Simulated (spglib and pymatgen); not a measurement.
Here is the system:

```cif
data_Ba4Ce4Se24Sn8
_chemical_formula_sum 'Ba4 Ce4 Sn8 Se24'
_space_group_name_H-M_alt 'P 1'
_space_group_IT_number 1
_cell_length_a 4.28970
_cell_length_b 20.45332
_cell_length_c 12.52961
_cell_angle_alpha 90.000
_cell_angle_beta 90.000
_cell_angle_gamma 90.000
loop_
_space_group_symop_operation_xyz
  'x, y, z'
loop_
_atom_site_label
_atom_site_type_symbol
_atom_site_fract_x
_atom_site_fract_y
_atom_site_fract_z
_atom_site_occupancy
Ba1 Ba 0.50000 0.07880 0.31820 1
Ba2 Ba 0.50000 0.92120 0.81820 1
Ba3 Ba 0.50000 0.36010 0.75360 1
Ba4 Ba 0.50000 0.63990 0.25360 1
Ce1 Ce 0.50000 0.11880 0.68290 1
Ce2 Ce 0.50000 0.88120 0.18290 1
Ce3 Ce 0.50000 0.58100 0.87580 1
Ce4 Ce 0.50000 0.41900 0.37580 1
Sn1 Sn 0.50000 0.25430 0.10290 1
Sn2 Sn 0.50000 0.74570 0.60290 1
Sn3 Sn 0.00000 0.09300 0.99640 1
Sn4 Sn 0.00000 0.90700 0.49640 1
Sn5 Sn 0.00000 0.24800 0.49860 1
Sn6 Sn 0.00000 0.75200 0.99860 1
Sn7 Sn 0.00000 0.57580 0.54590 1
Sn8 Sn 0.00000 0.42420 0.04590 1
Se1 Se 0.50000 0.01310 0.06530 1
Se2 Se 0.50000 0.98690 0.56530 1
Se3 Se 0.50000 0.17020 0.91650 1
Se4 Se 0.50000 0.82980 0.41650 1
Se5 Se 0.50000 0.50420 0.59380 1
Se6 Se 0.50000 0.49580 0.09380 1
Se7 Se 0.50000 0.73790 0.87270 1
Se8 Se 0.50000 0.26210 0.37270 1
Se9 Se 0.00000 0.04200 0.78910 1
Se10 Se 0.00000 0.95800 0.28910 1
Se11 Se 0.00000 0.11660 0.50700 1
Se12 Se 0.00000 0.88340 0.00700 1
Se13 Se 0.00000 0.16650 0.17920 1
Se14 Se 0.00000 0.83350 0.67920 1
Se15 Se 0.00000 0.23010 0.70920 1
Se16 Se 0.00000 0.76990 0.20920 1
Se17 Se 0.00000 0.31180 0.94990 1
Se18 Se 0.00000 0.68820 0.44990 1
Se19 Se 0.00000 0.37930 0.53830 1
Se20 Se 0.00000 0.62070 0.03830 1
Se21 Se 0.00000 0.47770 0.84240 1
Se22 Se 0.00000 0.52230 0.34240 1
Se23 Se 0.00000 0.64010 0.73860 1
Se24 Se 0.00000 0.35990 0.23860 1
```

Question: Reduce this cell to its standard setting and name the space group.

Answer: Orthorhombic, point group mm2, Pearson symbol oP40; the primitive cell holds 40 atoms. Sites, in one of the equivalent choices of origin:

Space group Pmc2₁ (No. 26); a = 4.290 Å, b = 20.453 Å, c = 12.530 Å, α = 90.00°, β = 90.00°, γ = 90.00°

| atom | site | symmetry | x | y | z |
|---|---|---|---|---|---|
| Ba | 2b | m.. | 0.5000 | 0.0788 | 0.3182 |
| Ba | 2b | m.. | 0.5000 | 0.6399 | 0.2536 |
| Ce | 2b | m.. | 0.5000 | 0.1188 | 0.6829 |
| Ce | 2b | m.. | 0.5000 | 0.4190 | 0.3758 |
| Sn | 2b | m.. | 0.5000 | 0.2543 | 0.1029 |
| Sn | 2a | m.. | 0.0000 | 0.0930 | 0.9964 |
| Sn | 2a | m.. | 0.0000 | 0.2480 | 0.4986 |
| Sn | 2a | m.. | 0.0000 | 0.4242 | 0.0459 |
| Se | 2b | m.. | 0.5000 | 0.0131 | 0.0653 |
| Se | 2b | m.. | 0.5000 | 0.1702 | 0.9165 |
| Se | 2b | m.. | 0.5000 | 0.4958 | 0.0938 |
| Se | 2b | m.. | 0.5000 | 0.2621 | 0.3727 |
| Se | 2a | m.. | 0.0000 | 0.0420 | 0.7891 |
| Se | 2a | m.. | 0.0000 | 0.1166 | 0.5070 |
| Se | 2a | m.. | 0.0000 | 0.1665 | 0.1792 |
| Se | 2a | m.. | 0.0000 | 0.2301 | 0.7092 |
| Se | 2a | m.. | 0.0000 | 0.6882 | 0.4499 |
| Se | 2a | m.. | 0.0000 | 0.6207 | 0.0383 |
| Se | 2a | m.. | 0.0000 | 0.5223 | 0.3424 |
| Se | 2a | m.. | 0.0000 | 0.3599 | 0.2386 |

The structure is the DFT-relaxed one (GGA, GGA+U or r2SCAN) of Materials Project entry mp-1195945. By spglib and pymatgen, symprec 0.01 Å.
